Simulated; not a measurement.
Input file for Si(Br)(OH)3 (BrH3O3Si), SMILES O[Si](O)(O)Br, PBE0-D3(BJ)/def2-SVP.

Input for the program:
```yaml
crystal:
  periodic: [false, false, false]
  atoms:
    - {symbol: O, position_ang: [0.19220216, -2.01551006, -0.56830681]}
    - {symbol: Si, position_ang: [-0.52603574, -0.67228264, 0.07904907]}
    - {symbol: O, position_ang: [-0.84660610, -0.93644421, 1.68114990]}
    - {symbol: O, position_ang: [-1.94112219, -0.36506836, -0.72255732]}
    - {symbol: Br, position_ang: [0.85881102, 1.09721883, -0.12915860]}
    - {symbol: H, position_ang: [0.51578979, -1.91452516, -1.48047292]}
    - {symbol: H, position_ang: [-0.06396975, -1.00893918, 2.25488434]}
    - {symbol: H, position_ang: [-2.38149667, 0.46894337, -0.48283362]}
basis:
  gaussian:
    orbitals: def2-SVP
hamiltonian:
  xc: pbe0
  dispersion: d3bj
relax: {f_tol: 0.002, max_steps: 200}
```

Log of the run:

```
WARN dft: RAYON_NUM_THREADS=1 ignored (pool sized by the plan → 1); use --threads N
Functional definition: PBE0
integrals: 0.06 GiB planned
1078 factors; integrals over basis functions are off by at most 4.1e-4 eV
mean field: 0.54 GiB planned
mean field evaluation 1: about -84076.0629 eV, gradient 7.4e1 eV
mean field evaluation 2: about -84063.1490 eV, gradient 1.1e2 eV
mean field evaluation 4: about -84085.3837 eV, gradient 2.3e0 eV
mean field evaluation 8: about -84085.3951 eV, gradient 6.3e-2 eV
mean field -84085.39514157 eV, -3090.0812763249 hartree, gradient 4.6e-5 eV, S^2 0.000000; 0 other end points of the search recorded, 0 dependent functions left out
the calculation of the forces begins
reference -84085.39516408 eV, -3090.0812771522 hartree; 38, 38 occupied and 69, 69 virtual orbitals, 1078 factors
relax step   1: F+E_penalty+E_count = -84085.55872936 eV  Δ(F+E_penalty+E_count) = +0.000e0 eV  max|allowed force component| = 5.970e-1 eV/Å  Δτ_max = 0.0000 Å  (25 SCF iters, accepted)
these checks for a lower state are left out or cut short: starts, cluster_reference, orbital_swaps, neighbouring_geometries, increment
integrals: 0.06 GiB planned
1078 factors; integrals over basis functions are off by at most 4.0e-4 eV
mean field: 0.54 GiB planned
mean field evaluation 16: about -84085.4077 eV, gradient 1.7e0 eV
mean field -84085.41750256 eV, -3090.0820980759 hartree, gradient 3.8e-5 eV, S^2 0.000000; 0 other end points of the search recorded, 0 dependent functions left out
the calculation of the forces begins
reference -84085.41752507 eV, -3090.0820989034 hartree; 38, 38 occupied and 69, 69 virtual orbitals, 1078 factors
relax step   2: F+E_penalty+E_count = -84085.58201948 eV  Δ(F+E_penalty+E_count) = -2.329e-2 eV  max|allowed force component| = 3.125e-1 eV/Å  Δτ_max = 0.0262 Å  (24 SCF iters, accepted)
these checks for a lower state are left out or cut short: starts, cluster_reference, orbital_swaps, neighbouring_geometries, increment
integrals: 0.06 GiB planned
1078 factors; integrals over basis functions are off by at most 4.0e-4 eV
mean field: 0.54 GiB planned
mean field -84085.42274024 eV, -3090.0822905572 hartree, gradient 3.7e-5 eV, S^2 0.000000; 0 other end points of the search recorded, 0 dependent functions left out
the calculation of the forces begins
reference -84085.42276282 eV, -3090.0822913869 hartree; 38, 38 occupied and 69, 69 virtual orbitals, 1078 factors
relax step   3: F+E_penalty+E_count = -84085.58752099 eV  Δ(F+E_penalty+E_count) = -5.502e-3 eV  max|allowed force component| = 9.461e-2 eV/Å  Δτ_max = 0.0092 Å  (25 SCF iters, accepted)
these checks for a lower state are left out or cut short: starts, cluster_reference, orbital_swaps, neighbouring_geometries, increment
integrals: 0.06 GiB planned
1078 factors; integrals over basis functions are off by at most 4.0e-4 eV
mean field: 0.54 GiB planned
mean field -84085.42462052 eV, -3090.0823596562 hartree, gradient 3.6e-5 eV, S^2 0.000000; 0 other end points of the search recorded, 0 dependent functions left out
the calculation of the forces begins
reference -84085.42464332 eV, -3090.0823604942 hartree; 38, 38 occupied and 69, 69 virtual orbitals, 1078 factors
relax step   4: F+E_penalty+E_count = -84085.58898947 eV  Δ(F+E_penalty+E_count) = -1.468e-3 eV  max|allowed force component| = 8.709e-2 eV/Å  Δτ_max = 0.0211 Å  (24 SCF iters, accepted)
these checks for a lower state are left out or cut short: starts, cluster_reference, orbital_swaps, neighbouring_geometries, increment
integrals: 0.06 GiB planned
1078 factors; integrals over basis functions are off by at most 4.0e-4 eV
mean field: 0.54 GiB planned
mean field evaluation 32: about -84085.4202 eV, gradient 1.0e-3 eV
mean field -84085.42535683 eV, -3090.0823867152 hartree, gradient 3.9e-5 eV, S^2 0.000000; 0 other end points of the search recorded, 0 dependent functions left out
the calculation of the forces begins
reference -84085.42537959 eV, -3090.0823875514 hartree; 38, 38 occupied and 69, 69 virtual orbitals, 1078 factors
relax step   5: F+E_penalty+E_count = -84085.58974441 eV  Δ(F+E_penalty+E_count) = -7.549e-4 eV  max|allowed force component| = 1.508e-2 eV/Å  Δτ_max = 0.0065 Å  (26 SCF iters, accepted)
these checks for a lower state are left out or cut short: starts, cluster_reference, orbital_swaps, neighbouring_geometries, increment
integrals: 0.06 GiB planned
1078 factors; integrals over basis functions are off by at most 4.0e-4 eV
mean field: 0.54 GiB planned
mean field -84085.42542721 eV, -3090.0823893015 hartree, gradient 2.1e-5 eV, S^2 0.000000; 0 other end points of the search recorded, 0 dependent functions left out
the calculation of the forces begins
reference -84085.42544996 eV, -3090.0823901376 hartree; 38, 38 occupied and 69, 69 virtual orbitals, 1078 factors
relax step   6: F+E_penalty+E_count = -84085.58981833 eV  Δ(F+E_penalty+E_count) = -7.391e-5 eV  max|allowed force component| = 8.366e-3 eV/Å  Δτ_max = 0.0021 Å  (22 SCF iters, accepted)
these checks for a lower state are left out or cut short: starts, cluster_reference, orbital_swaps, neighbouring_geometries, increment
integrals: 0.06 GiB planned
1078 factors; integrals over basis functions are off by at most 4.0e-4 eV
mean field: 0.54 GiB planned
mean field -84085.42563961 eV, -3090.0823971070 hartree, gradient 4.0e-5 eV, S^2 0.000000; 0 other end points of the search recorded, 0 dependent functions left out
the calculation of the forces begins
reference -84085.42566238 eV, -3090.0823979440 hartree; 38, 38 occupied and 69, 69 virtual orbitals, 1078 factors
relax step   7: F+E_penalty+E_count = -84085.58995503 eV  Δ(F+E_penalty+E_count) = -1.367e-4 eV  max|allowed force component| = 2.120e-3 eV/Å  Δτ_max = 0.0091 Å  (24 SCF iters, accepted)
these checks for a lower state are left out or cut short: starts, cluster_reference, orbital_swaps, neighbouring_geometries, increment
integrals: 0.06 GiB planned
1078 factors; integrals over basis functions are off by at most 4.0e-4 eV
mean field: 0.54 GiB planned
mean field -84085.42565341 eV, -3090.0823976144 hartree, gradient 8.7e-5 eV, S^2 0.000000; 0 other end points of the search recorded, 0 dependent functions left out
the calculation of the forces begins
reference -84085.42567619 eV, -3090.0823984515 hartree; 38, 38 occupied and 69, 69 virtual orbitals, 1078 factors
relax step   8: F+E_penalty+E_count = -84085.58995900 eV  Δ(F+E_penalty+E_count) = -3.974e-6 eV  max|allowed force component| = 2.260e-4 eV/Å  Δτ_max = 0.0024 Å  (20 SCF iters, accepted)
integrals: 0.06 GiB planned
1078 factors; integrals over basis functions are off by at most 4.0e-4 eV
mean field: 0.54 GiB planned
mean field evaluation 64: about -84085.4257 eV, gradient 1.8e-3 eV
mean field -84085.42565341 eV, -3090.0823976144 hartree, gradient 8.7e-5 eV, S^2 0.000000; 1 other end points of the search recorded, 0 dependent functions left out
the calculation of the forces begins
reference -84085.42567619 eV, -3090.0823984515 hartree; 38, 38 occupied and 69, 69 virtual orbitals, 1078 factors
Total energy: -84085.58998178 eV, -3090.0884365705 hartree
Atom 0 at     0.198084    -1.988127    -0.561844 Å, force     0.000052     0.000062     0.000059 eV/Å
Atom 1 at    -0.520122    -0.663623     0.078278 Å, force     0.000221     0.000223     0.000000 eV/Å
Atom 2 at    -0.832763    -0.916478     1.665177 Å, force     0.000017     0.000129    -0.000065 eV/Å
Atom 3 at    -1.916493    -0.352951    -0.717684 Å, force     0.000016     0.000052     0.000008 eV/Å
Atom 4 at     0.851150     1.089495    -0.130413 Å, force    -0.000131    -0.000084    -0.000043 eV/Å
Atom 5 at     0.498848    -1.930573    -1.473458 Å, force    -0.000081    -0.000073     0.000061 eV/Å
Atom 6 at    -0.079003    -1.032499     2.251004 Å, force    -0.000062    -0.000226    -0.000031 eV/Å
Atom 7 at    -2.392129     0.448147    -0.479304 Å, force    -0.000033    -0.000082     0.000011 eV/Å
Dipole moment:     0.066843     0.086338    -0.009975 e Å
```

The run converged.
